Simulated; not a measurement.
Unnamed-code run on La₂O₃ (P-3m1, 5 atoms in the cell): self-consistent single point

Level of theory: LDA (PW92), PAW files made with PBE (plane waves; the unnamed code).

Input as run:

Input for the unnamed code:
```yaml
# La2O3
crystal:
  lattice:
    - [3.93078000, 0.00000000, 0.00000000]
    - [-1.96539000, 3.40415500, 0.00000000]
    - [0.00000000, 0.00000000, 6.11195000]
  atoms:
    - { symbol: La, position: [0.66666700, 0.33333300, 0.75376000] }
    - { symbol: La, position: [0.33333300, 0.66666700, 0.24624000] }
    - { symbol: O, position: [0.66666700, 0.33333300, 0.35411000] }
    - { symbol: O, position: [0.33333300, 0.66666700, 0.64589000] }
    - { symbol: O, position: [0.00000000, 0.00000000, 0.00000000] }
basis:
  ecutwfc: 420.0 eV
kpoints:
  mp_grid: { grid: [10, 10, 6] }
hamiltonian:
  xc: lda
  pseudopotentials: { paw: { folder: ./paw }, kind: paw }
scf:
  occupations: { method: fixed }
output:
  forces: true
  eigenvalues: true
  stress: true
```

Output, abridged:

```
WARN the atoms were moved onto the symmetric positions of the space group found under crystal.symmetry.tolerance 1.0e-5 (fractional …
WARN dft: RAYON_NUM_THREADS=1 ignored (pool sized by the plan → 1); use --threads N
Pseudopotentials: kind: paw
Pseudopotential: La, paw, valence charge 11
Pseudopotential: O, paw, valence charge 6
Crystal: 5 atoms, lattice volume = 81.784 Å³
Basis set: ecut = 420 eV, 1641 PW (Γ)
Bands: 25, of which v1, the nominal top of the filled ones, is band 20 counted from 1 (19 counted from 0)
Symmetry: 12 space group operations
Space group: P-3m1 (ITA 164), of the structure as read, at distance tolerance 4.3e-5 Å
k-points: 72 of 600
PAW frozen core: La, regenerated for the run's functional, and the local potential with it
PAW frozen core: O, regenerated for the run's functional, and the local potential with it
Initial density: superposition of atomic densities (chi_scale 0.1, normalization cell, long waves kept (reshape's long-wave potential 0.03 eV rms))
Initial wavefunctions: pseudopotential atomic-orbital guess
Eigensolver: davidson
Functional: x = slater, c = lda
SCF iter   1: F=—  HF=-13829.049819 eV  |F-HF|=—  |Δ(HF+E_count)|=         —  Δρ=7.46e-2  dr2=4.25e0  ethr=3.10e-3  ⟨swp⟩=4.1  Hψ=7218  notcnv=0  defer=92
all-band conjugate gradients solve this SCF's bands
preconditioner: auto → Resta (q_TF=auto, 2.422 Å⁻¹)
SCF iter   2: F=—  HF=-13828.442454 eV  |F-HF|=—  |Δ(HF+E_count)|=   6.07e-1  Δρ=3.64e-2  dr2=1.25e0  ethr=3.10e-3  ⟨swp⟩=5.1  Hψ=4820  notcnv=0  defer=136
SCF iter   3: F=—  HF=-13828.277112 eV  |F-HF|=—  |Δ(HF+E_count)|=   1.65e-1  Δρ=1.61e-2  dr2=2.90e-1  ethr=3.10e-3  ⟨swp⟩=2.3  Hψ=3214  notcnv=0  defer=104
SCF iter   4: F=—  HF=-13828.235765 eV  |F-HF|=—  |Δ(HF+E_count)|=   4.13e-2  Δρ=6.14e-3  dr2=3.36e-2  ethr=7.25e-4  ⟨swp⟩=4.2  Hψ=3157  notcnv=0  defer=198
SCF iter   5: F=—  HF=-13828.231851 eV  |F-HF|=—  |Δ(HF+E_count)|=   3.91e-3  Δρ=3.86e-3  dr2=1.21e-2  ethr=8.41e-5  ⟨swp⟩=4.2  Hψ=3466  notcnv=0  defer=212
SCF iter   6: F=—  HF=-13828.230470 eV  |F-HF|=—  |Δ(HF+E_count)|=   1.38e-3  Δρ=1.10e-3  dr2=1.03e-3  ethr=3.03e-5  ⟨swp⟩=2.9  Hψ=2637  notcnv=0  defer=212
SCF iter   7: F=—  HF=-13828.230884 eV  |F-HF|=—  |Δ(HF+E_count)|=   4.14e-4  Δρ=2.29e-4  dr2=5.21e-5  ethr=2.59e-6  ⟨swp⟩=3.7  Hψ=3265  notcnv=0  defer=212
SCF iter   8: F=—  HF=-13828.230890 eV  |F-HF|=—  |Δ(HF+E_count)|=   5.07e-6  Δρ=3.78e-5  dr2=1.65e-6  ethr=1.30e-7  ⟨swp⟩=2.1  Hψ=2904  notcnv=0  defer=212
SCF iter   9: F=-13828.230890 eV  HF=-13828.230890 eV  |F-HF|=2.37e-8  |Δ(HF+E_count)|=   1.63e-8  Δρ=8.15e-6  dr2=5.28e-8  ethr=2.50e-10  ⟨swp⟩=17.0  Hψ=14150  notcnv=0
SCF 1 converged in 9 iterations: F = -13828.230890 eV  dr2 = 5.28e-8
SCF converged after 9 iterations
Free energy (F): -13828.230890 eV
Harris-Foulkes:  -13828.230890 eV  (|F-HF|=2.37e-8)
Internal energy: -13828.230890 eV  (E = F + TS)
E sigma→0 (E₀):  -13828.230890 eV
Fermi energy:    9.250842 eV
--- Per-component energies (eV) ---
  E_band       = -21.481001
  E_kinetic    = 876.242141
  E_local      = -1498.143329  (includes V_loc(G=0)·N_el)
  E_nonlocal   = 344.481589
  E_hartree    = 553.131735
  E_xc         = -497.710130
  E_vxc        = -564.781484  (∫ρ·V_xc dr)
  E_paw        = -10942.731333  (= ΣΔE_a)
  E_vpaw       = -285.550025  (= ΣTr[D̂ρ^β])
  E_aug_tail   = 0.002303  (compensation charges beyond the density's cutoff)
  E_ewald      = -2664.438280
  E_core_change = 0.934417  (= ΣΔE_core)
  E_smearing   = -0.000000  (= −TS)
  E_closure    = -0.000000  (closes the sum)
  Σ components = -13828.230890   (vs F -13828.230890, Δ=0.00e0)
--- Forces (eV/Å), atoms counted from 1 ---
  atom   1  La    -0.00000000    -0.00000000    -0.16797566
  atom   2  La     0.00000000     0.00000000     0.16797566
  atom   3  O      0.00000000     0.00000000     0.01531374
  atom   4  O      0.00000000    -0.00000000    -0.01531374
  atom   5  O     -0.00000000     0.00000000     0.00000000
  max |Σ_I F_I| component: 2.78e-17 eV/Å
--- Stress (GPa, compression-positive) ---
       -6.498569       0.000000       0.000000
        0.000000      -6.498569       0.000000
        0.000000       0.000000      -5.908626
  P = ⅓ Tr σ = -6.3019 GPa (-63.019 kbar)
  The stress holds the Pulay correction. Without it, at fixed plane waves, as pw.x and ABINIT print it: P = -6.6862 GPa
--- Band table (eV; the first three rows and the last of 72) ---
  k-point 0: bands = ["-20.5019", "-20.2551", "-7.4599", "-6.1019", "-5.6945", "-3.9151", "-3.9151", "-3.6728", "-3.6728", "-3.5615", "-2.7254", "6.8486", "6.8486", "7.0496", "7.0496", "7.1699", "7.5463", "8.8575", "8.8575", "9.1279", "13.3817", [...]
  k-point 1: bands = ["-20.4861", "-20.2721", "-7.4139", "-6.1015", "-5.7860", "-3.9008", "-3.9008", "-3.6876", "-3.6876", "-3.4913", "-2.7346", "6.7152", "6.7152", "6.9437", "7.1768", "7.1768", "7.7802", "8.8801", "8.8801", "8.9745", "13.4664", [...]
  k-point 2: bands = ["-20.4430", "-20.3176", "-7.3071", "-6.1332", "-5.9402", "-3.8635", "-3.8635", "-3.7260", "-3.7260", "-3.3581", "-2.7573", "6.5709", "6.5709", "6.7117", "7.3040", "7.3040", "8.0551", "8.6493", "8.9298", "8.9298", "13.6489", [...]
  k-point 71: bands = ["-20.2334", "-20.2291", "-7.8524", "-7.7874", "-6.2150", "-4.5028", "-3.9544", "-3.9145", "-3.4128", "-2.3242", "-2.2883", "6.7868", "7.0160", "7.5244", "7.7864", "7.9548", "8.6540", "8.8914", "8.8960", "9.1666", "13.4141", [...]
```

The run converged in 9 iterations.

The starting cell comes from a database of computed structures (which also holds hypothetical and non-ambient phases and stackings), without a prior relaxation at this level. With a pressure of about -6 GPa the cell is away from its equilibrium volume at this level. The unnamed code's pressure includes its estimate of the finite-basis (Pulay) stress.
